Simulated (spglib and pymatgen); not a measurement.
```cif
data_Au16Zr4
_chemical_formula_sum 'Zr4 Au16'
_space_group_name_H-M_alt 'Pnma'
_space_group_IT_number 62
_space_group_name_Hall '-P 2ac 2n'
_cell_length_a 5.07944
_cell_length_b 4.93081
_cell_length_c 14.45290
_cell_angle_alpha 90.000
_cell_angle_beta 90.000
_cell_angle_gamma 90.000
loop_
_atom_site_label
_atom_site_type_symbol
_atom_site_symmetry_multiplicity
_atom_site_Wyckoff_symbol
_atom_site_fract_x
_atom_site_fract_y
_atom_site_fract_z
_atom_site_occupancy
Zr1 Zr 4 c 0.15528 0.25000 0.59810 1
Au1 Au 4 c 0.15496 0.25000 0.79850 1
Au2 Au 4 c 0.16124 0.25000 0.39918 1
Au3 Au 4 c 0.17897 0.25000 0.19617 1
Au4 Au 4 c 0.16043 0.25000 0.99975 1
```

Decompose the zone-centre vibrations into irreducible representations and say which are IR or Raman active.

Point group mmm, 20 atoms in the primitive cell, 60 modes. Γ = 10Ag + 5B1g + 10B2g + 5B3g + 5Au + 10B1u + 5B2u + 10B3u. Acoustic: B1u + B2u + B3u. IR active: 9B1u + 4B2u + 9B3u. Raman active: 10Ag + 5B1g + 10B2g + 5B3g. Silent: 5Au. (Labels as in phonopy's character tables, standard setting.)

State what symmetry allows for the dielectric, piezoelectric and elastic tensors.


```
Property                                                                               Result
------------------------  -------------------------------------------------------------------
Point group                                                                               mmm
Centre of inversion                                                                       yes
Chiral (Sohncke) group                                                                     no
Spontaneous polarisation                                                            forbidden
Dielectric tensor                                       3 independent; non-zero ε11, ε22, ε33
Piezoelectric tensor                                                                 all zero
Elastic tensor            9 independent; non-zero C11, C12, C13, C22, C23, C33, C44, C55, C66
```

(Cartesian frame: a along x, b in the xy plane; Voigt indices.)

The structure is the DFT-relaxed one (GGA, GGA+U or r2SCAN) of Materials Project entry mp-17813. Analysis: spglib and pymatgen, 0.01 Å.
